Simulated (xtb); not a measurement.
Job for xtb: GFN2-xTB on CH6Si2 (SMILES C[Si][SiH3]), a point of a torsion scan.

```
$ xtb mol.xyz --gfn 2 --opt vtight --chrg 0 --uhf 0 --input xcontrol
9

C      1.66902432    -0.10503125     0.10222291
Si     0.31739314     0.55095706    -1.01097665
Si    -1.42514310    -0.85864290    -0.88426895
H      2.17494845    -0.90594825    -0.45920238
H      2.39149494     0.71284098     0.24333663
H      1.26210526    -0.45101844     1.05828817
H     -1.05531222    -2.07830475    -0.16146587
H     -1.84528810    -1.13610454    -2.25543925
H     -2.45796362    -0.19274310    -0.08794718
$constrain
  force constant=1.0
  dihedral: 4,1,2,3,80.0
$end
```

Program output:

```
[...]
           -------------------------------------------------
          |                Calculation Setup                |
           -------------------------------------------------



           -------------------------------------------------
          |                 G F N 2 - x T B                 |
           -------------------------------------------------

        Reference                      10.1021/acs.jctc.8b01176
      * Hamiltonian:
        H0-scaling (s, p, d)           1.850000    2.230000    2.230000
        zeta-weighting                 0.500000
      * Dispersion:
        s8                             2.700000
        a1                             0.520000
        a2                             5.000000
        s9                             5.000000
      * Repulsion:
        kExp                           1.500000    1.000000
        rExp                           1.000000
      * Coulomb:
        alpha                          2.000000
        third order                    shell-resolved
        anisotropic                    true
        a3                             3.000000
        a5                             4.000000
        cn-shift                       1.200000
        cn-exp                         4.000000
        max-rad                        5.000000


          ...................................................
          :                      SETUP                      :
          :.................................................:
          :  # basis functions                  30          :
          :  # atomic orbitals                  28          :
          :  # shells                           14          :
          :  # electrons                        18          :
          :  max. iterations                   250          :
          :  Hamiltonian                  GFN2-xTB          :
          :  restarted?                      false          :
          :  GBSA solvation                  false          :
          :  PC potential                    false          :
          :  electronic temp.          300.0000000     K    :
          :  accuracy                    1.0000000          :
          :  -> integral cutoff          0.2500000E+02      :
          :  -> integral neglect         0.1000000E-07      :
          :  -> SCF convergence          0.1000000E-05 Eh   :
          :  -> wf. convergence          0.1000000E-03 e    :
          :  Broyden damping             0.4000000          :
          :  net charge                          0          :
          :  unpaired electrons                  0          :
          ...................................................

 iter      E             dE          RMSdq      gap      omega  full diag
   1     -8.6254577 -0.862546E+01  0.885E+00    1.02       0.0  T
   2     -8.6677789 -0.423213E-01  0.562E+00    1.34       1.0  T
   3     -8.6642303  0.354862E-02  0.394E+00    1.26       1.0  T
   4     -8.6758919 -0.116616E-01  0.128E+00    1.49       1.0  T
   5     -8.6774303 -0.153833E-02  0.322E-01    1.59       1.0  T
   6     -8.6774443 -0.140216E-04  0.146E-01    1.59       1.0  T
   7     -8.6774667 -0.224381E-04  0.558E-02    1.59       1.0  T
   8     -8.6774680 -0.124744E-05  0.302E-02    1.59       1.1  T
   9     -8.6774683 -0.339847E-06  0.547E-03    1.59       6.1  T
  10     -8.6774683 -0.211918E-07  0.185E-03    1.59      18.0  T
  11     -8.6774683 -0.426024E-08  0.107E-03    1.59      31.2  T
  12     -8.6774683 -0.415108E-09  0.236E-04    1.59     141.3  T
  13     -8.6774683 -0.172466E-10  0.109E-04    1.59     306.3  T

   *** convergence criteria satisfied after 13 iterations ***

         #    Occupation            Energy/Eh            Energy/eV
      -------------------------------------------------------------
         1        2.0000           -0.7270810             -19.7849
       ...           ...                  ...                  ...
         3        2.0000           -0.5274970             -14.3539
         4        2.0000           -0.4673918             -12.7184
         5        2.0000           -0.4631734             -12.6036
         6        2.0000           -0.4185711             -11.3899
         7        2.0000           -0.4133253             -11.2472
         8        2.0000           -0.3693563             -10.0507
         9        2.0000           -0.3061204              -8.3300 (HOMO)
        10                         -0.2476316              -6.7384 (LUMO)
        11                         -0.1830334              -4.9806
        12                         -0.1592163              -4.3325
        13                         -0.1507377              -4.1018
        14                         -0.1271862              -3.4609
       ...                                ...                  ...
        28                          0.9387454              25.5446
      -------------------------------------------------------------
                  HL-Ga
[...]
-0.2845406 Eh           -7.7427 eV

 SCC (total)                   0 d,  0 h,  0 min,  0.003 sec
 SCC setup                      ...        0 min,  0.000 sec (  1.315%)
 Dispersion                     ...        0 min,  0.000 sec (  0.990%)
 classical contributions        ...        0 min,  0.000 sec (  0.253%)
 integral evaluation            ...        0 min,  0.001 sec ( 25.463%)
 iterations                     ...        0 min,  0.001 sec ( 23.269%)
 molecular gradient             ...        0 min,  0.002 sec ( 46.557%)
 printout                       ...        0 min,  0.000 sec (  1.949%)

         :::::::::::::::::::::::::::::::::::::::::::::::::::::
         ::                     SUMMARY                     ::
         :::::::::::::::::::::::::::::::::::::::::::::::::::::
         :: total energy              -8.585611982441 Eh    ::
         :: gradient norm              0.000031511811 Eh/a0 ::
         :: HOMO-LUMO gap              1.762664752009 eV    ::
         ::.................................................::
         :: SCC energy                -8.679762297990 Eh    ::
         :: -> isotropic ES            0.011751426812 Eh    ::
         :: -> anisotropic ES         -0.002808782932 Eh    ::
         :: -> anisotropic XC         -0.007300025943 Eh    ::
         :: -> dispersion             -0.005377728352 Eh    ::
         :: repulsion energy           0.094149739205 Eh    ::
         :: add. restraining           0.000000576343 Eh    ::
         :: total charge               0.000000000000 e     ::
         :::::::::::::::::::::::::::::::::::::::::::::::::::::

           -------------------------------------------------
          |                Property Printout                |
           -------------------------------------------------

    * Orbital Energies and Occupations

         #    Occupation            Energy/Eh            Energy/eV
      -------------------------------------------------------------
         1        2.0000           -0.7183986             -19.5486
         2        2.0000           -0.6073232             -16.5261
         3        2.0000           -0.5369920             -14.6123
         4        2.0000           -0.4645062             -12.6399
         5        2.0000           -0.4641458             -12.6301
         6        2.0000           -0.4052193             -11.0266
         7        2.0000           -0.4046468             -11.0110
         8        2.0000           -0.3716805             -10.1139
         9        2.0000           -0.3169289              -8.6241 (HOMO)
        10                         -0.2521522              -6.8614 (LUMO)
        11                         -0.1985975              -5.4041
        12                         -0.1545145              -4.2046
        13                         -0.1491945              -4.0598
        14                         -0.1242917              -3.3821
        15                         -0.0824216              -2.2428
        16                         -0.0773309              -2.1043
        17                         -0.0426914              -1.1617
        18                         -0.0375108              -1.0207
        19                          0.0145102               0.3948
        20                          0.0370198               1.0074
       ...                                ...                  ...
        28                          0.9745079              26.5177
      -------------------------------------------------------------
                  HL-Gap            0.0647767 Eh            1.7627 eV
             Fermi-level           -0.2845406 Eh           -7.7427 eV

     #   Z          covCN         q      C6AA      α(0)
     1   6 C        3.643    -0.204    24.933     7.178
     2  14 Si       1.818     0.292   189.310    29.240
     3  14 Si       3.692     0.327   101.573    19.305
     4   1 H        0.925     0.016     2.798     2.616
     5   1 H        0.925     0.014     2.827     2.629
     6   1 H        0.925     0.020     2.727     2.583
     7   1 H        0.915    -0.111     5.967     3.821
     8   1 H        0.915    -0.177     9.255     4.758
     9   1 H        0.915    -0.178     9.281     4.765

 Mol. C6AA /au·bohr⁶  :       1758.412768
 Mol. C8AA /au·bohr⁸  :      74570.091511
 Mol. α(0) /au        :         76.893566


Wiberg/Mayer (AO) data.
largest (>0.10) Wiberg bond orders for each atom

 ---------------------------------------------------------------------------
     #   Z sym  total        # sym  WBO       # sym  WBO       # sym  WBO
 ---------------------------------------------------------------------------
     1   6 C    3.964 --     5 H    0.991     4 H    0.983     6 H    0.980
                             2 Si   0.970
     2  14 Si   2.261 --     3 Si   1.146     1 C    0.970
     3  14 Si   3.849 --     2 Si   1.146     9 H    0.889     8 H    0.889
                             7 H    0.885
     4   1 H    1.000 --     1 C    0.983
     5   1 H    1.000 --     1 C    0.991
     6   1 H    1.000 --     1 C    0.980
     7   1 H    0.988 --     3 Si   0.885
     8   1 H    0.968 --     3 Si   0.889
     9   1 H    0.968 --     3 Si   0.889
 ---------------------------------------------------------------------------

Topologies differ in total number of bonds
Writing topology from bond orders to xtbtopo.mol

molecular dipole:
                 x           y           z       tot (Debye)
 q only:        0.541       0.744      -0.147
   full:        0.585       0.099       0.169       1.568
molecular quadrupole (traceless):
                xx          xy          yy          xz          yz          zz
 q only:       -4.796      -2.017       2.458      -2.667      -2.355       2.339
  q+dip:       -2.696      -1.973       1.433      -2.023      -0.639       1.263
   full:       -1.903      -3.504      -1.333      -2.268       1.435       3.236

           -------------------------------------------------
          |                Geometry Summary                 |
           -------------------------------------------------

      molecular mass/u    :       74.2293778
   center of mass at/Å    :       -0.1539221      -0.1475911      -0.6492252
  moments of inertia/u·Å² :        0.3372301E+02   0.1463234E+03   0.1713839E+03
rotational constants/cm⁻¹ :        0.4998852E+00   0.1152080E+00   0.9836184E-01

 * 7 selected distances

     #   Z          #   Z                                           value/Å
     2  14 Si       3  14 Si                                      2.2942526 (max)
     1   6 C        4   1 H                                       1.0891585
     1   6 C        5   1 H                                       1.0884075 (min)
     1   6 C        6   1 H                                       1.0892802
     3  14 Si       7   1 H                                       1.4747287
     3  14 Si       8   1 H                                       1.4755505
     3  14 Si       9   1 H                                       1.4764124

 * 3 distinct bonds (by element types)

   Z      Z             #   av. dist./Å        max./Å        min./Å
   1 H    6 C           3     1.0889487     1.0892802     1.0884075
   1 H   14 Si          3     1.4755639     1.4764124     1.4747287
  14 Si  14 Si          1     2.2942526     2.2942526     2.2942526


optimized geometry written to: xtbopt.xyz


           -------------------------------------------------
          | TOTAL ENERGY               -8.585611982441 Eh   |
          | GRADIENT NORM               0.000031511811 Eh/α |
          | HOMO-LUMO GAP               1.762664752009 eV   |
           -------------------------------------------------
Note: The following floating-point exceptions are signalling: IEEE_UNDERFLOW_FLAG IEEE_DENORMAL
normal termination of xtb

------------------------------------------------------------------------
------------------------------------------------------------------------
 total:
 SCF:
 ANC optimizer:
```

The run finished.

Warnings raised: the energy holds the restraint's term.

Cost: about 0.21 core-seconds (a rough figure).
